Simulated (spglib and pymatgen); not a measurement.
MnZn(CrS2)4 in F-43m

```cif
data_Cr16Mn4S32Zn4
_chemical_formula_sum 'Mn4 Zn4 Cr16 S32'
_space_group_name_H-M_alt 'F-43m'
_space_group_IT_number 216
_space_group_name_Hall 'F -4 2 3'
_cell_length_a 10.09024
_cell_length_b 10.09024
_cell_length_c 10.09024
_cell_angle_alpha 90.000
_cell_angle_beta 90.000
_cell_angle_gamma 90.000
loop_
_atom_site_label
_atom_site_type_symbol
_atom_site_symmetry_multiplicity
_atom_site_Wyckoff_symbol
_atom_site_fract_x
_atom_site_fract_y
_atom_site_fract_z
_atom_site_occupancy
Mn1 Mn 4 c 0.25000 0.25000 0.25000 1
Zn1 Zn 4 b 0.50000 0.50000 0.50000 1
Cr1 Cr 16 e 0.87473 0.87473 0.87473 1
S1 S 16 e 0.11432 0.11432 0.11432 1
S2 S 16 e 0.63540 0.63540 0.63540 1
```

Task: Decompose the zone-centre vibrations into irreducible representations and say which are IR or Raman active.

Result: Point group -43m, 14 atoms in the primitive cell, 42 modes. Γ = 3A1 + 3E + 3T1 + 8T2. Acoustic: T2. IR active: 7T2. Raman active: 3A1 + 3E + 7T2. Silent: 3T1. (Labels as in phonopy's character tables, standard setting.)

Task: Can this crystal be polar, piezoelectric or chiral, and how many independent tensor components has it?

Result: 
- Point group = -43m
- Centre of inversion = no
- Chiral (Sohncke) group = no
- Spontaneous polarisation = forbidden
- Dielectric tensor = 1 independent; non-zero ε11, ε22, ε33
- Piezoelectric tensor = 1 independent; non-zero d14, d25, d36
- Elastic tensor = 3 independent; non-zero C11, C12, C13, C22, C23, C33, C44, C55, C66

(Cartesian frame: a along x, b in the xy plane; Voigt indices.)

The structure is the DFT-relaxed one (GGA, GGA+U or r2SCAN) of Materials Project entry mp-1221557. (spglib and pymatgen; tolerance 0.01 Å.)
